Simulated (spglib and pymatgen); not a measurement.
```cif
data_Ho6Nd2S12
_chemical_formula_sum 'Nd2 Ho6 S12'
_space_group_name_H-M_alt 'P21/m'
_space_group_IT_number 11
_space_group_name_Hall '-P 2yb'
_cell_length_a 11.02498
_cell_length_b 3.96693
_cell_length_c 11.29462
_cell_angle_alpha 90.000
_cell_angle_beta 108.794
_cell_angle_gamma 90.000
loop_
_atom_site_label
_atom_site_type_symbol
_atom_site_symmetry_multiplicity
_atom_site_Wyckoff_symbol
_atom_site_fract_x
_atom_site_fract_y
_atom_site_fract_z
_atom_site_occupancy
Nd1 Nd 2 e 0.54820 0.75000 0.19430 1
Ho1 Ho 2 e 0.17970 0.75000 0.00220 1
Ho2 Ho 2 e 0.06030 0.25000 0.66730 1
Ho3 Ho 2 e 0.33840 0.25000 0.41340 1
S1 S 2 e 0.02230 0.25000 0.88790 1
S2 S 2 e 0.30360 0.75000 0.25120 1
S3 S 2 e 0.10450 0.25000 0.44030 1
S4 S 2 e 0.58180 0.25000 0.40620 1
S5 S 2 e 0.76400 0.25000 0.22710 1
S6 S 2 e 0.38190 0.25000 0.03660 1
```

Task: Compute the powder pattern for Cu Kα radiation (λ = 1.54184 Å).

Result: Simulated powder pattern, Cu Kα, λ = 1.54184 Å (kinematic, ideal powder, no thermal factors, no anomalous dispersion; the 30 strongest lines at most, above 1 %, up to 2θ = 90°):

```tsv
2θ (°)	d (Å)	I/Imax (%)	hkl
16.32	5.430	25	(-2 0 1)
23.64	3.764	79	(-1 0 3)
23.93	3.719	23	(011)
24.22	3.675	100	(-3 0 1)
24.49	3.635	27	(-1 1 1)
25.32	3.518	15	(-2 0 3)
26.32	3.386	66	(111)
27.46	3.248	45	(202)
27.66	3.225	50	(-1 1 2)
28.26	3.158	18	(210)
29.92	2.986	22	(-2 1 2)
30.88	2.896	17	(112)
31.05	2.880	72	(211)
32.34	2.768	18	(-2 0 4)
33.81	2.651	26	(013)
34.28	2.616	49	(310)
35.13	2.554	16	(-3 0 4)
36.93	2.434	24	(113)
39.75	2.268	17	(-4 0 4)
41.42	2.180	23	(410)
42.07	2.148	15	(-3 1 4)
42.38	2.133	61	(-4 1 3)
43.97	2.059	41	(114)
45.74	1.983	45	(020)
46.41	1.957	34	(-2 1 5)
46.96	1.935	28	(501)
52.12	1.755	20	(-1 2 3)
52.42	1.745	26	(-3 2 1)
54.18	1.693	15	(222)
67.64	1.385	18	(521)
```

Structure: Materials Project mp-1189307, relaxed with DFT. (spglib and pymatgen; tolerance 0.01 Å.)
